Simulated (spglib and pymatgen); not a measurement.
Total pair distribution g(r) of the ideal crystal, all pairs weighted alike, broadened by a Gaussian of σ = 0.08 Å:

(r (Å), g(r)): (2.5, 0.00); (2.6, 0.09); (2.7, 1.00); (2.8, 2.95); (2.9, 4.39); (3.0, 3.73); (3.1, 1.20); (3.2, 0.47); (3.3, 1.87); (3.4, 2.17); (3.5, 1.35); (3.6, 1.32); (3.7, 0.59); (3.8, 0.21); (3.9, 0.30); (4.0, 0.81); (4.1, 0.58); (4.2, 0.58); (4.3, 0.68); (4.4, 0.27); (4.5, 0.42); (4.6, 1.00); (4.7, 1.22); (4.8, 0.55); (4.9, 0.56); (5.0, 0.38); (5.1, 0.28); (5.2, 0.65); (5.3, 1.14); (5.4, 1.36); (5.5, 1.48); (5.6, 2.59); (5.7, 2.81); (5.8, 2.01); (5.9, 1.05); (6.0, 1.26)

**Question.** Pick the candidate that matches the pair distribution.
(A) TmMgPd, P-62m (No. 189), a = b = 7.2945 Å, c = 4.0684 Å, α = β = 90.00°, γ = 120.00°
(B) Tm(SiPd)2, I4/mmm (No. 139), a = b = 4.0934 Å, c = 9.9414 Å, α = β = γ = 90.00°
(C) TmIn5Co, P4/mmm (No. 123), a = b = 4.5296 Å, c = 7.4010 Å, α = β = γ = 90.00°
(D) Tm2InPd2, P4/mbm (No. 127), a = b = 7.6789 Å, c = 3.5754 Å, α = β = γ = 90.00°

**Answer.** D, Tm2InPd2, P4/mbm (No. 127), a = b = 7.6789 Å, c = 3.5754 Å, α = β = γ = 90.00°

Other candidates: TmIn5Co, DFT-relaxed, Materials Project mp-19911; Tm(SiPd)2, DFT-relaxed, Materials Project mp-571485; TmMgPd, DFT-relaxed, Materials Project mp-1205919.

Coordinates from mp-21205 of the Materials Project (computed, not measured). By spglib and pymatgen, symprec 0.01 Å.
